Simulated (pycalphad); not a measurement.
Computed with pycalphad from the COST 507 light-alloy database (1999), at 1 atm. The database dates from 1999; later assessments differ in places, in temperatures and in the compounds included. Kinetics are ignored, which matters at the lower temperatures.

Task: How does the equilibrium phase assembly of Al-94.33Cu (wt.%) change on cooling from 1777 °C to 227 °C?

Result: 
| T (°C) | phases above | phases below |
|---|---|---|
| 1065.8 | LIQUID | FCC_A1 + LIQUID |
| 1060.6 | FCC_A1 + LIQUID | FCC_A1 |
Changes were sought between steps of 50 K, so a narrower field can be missed.

FCC_A1 is fcc.
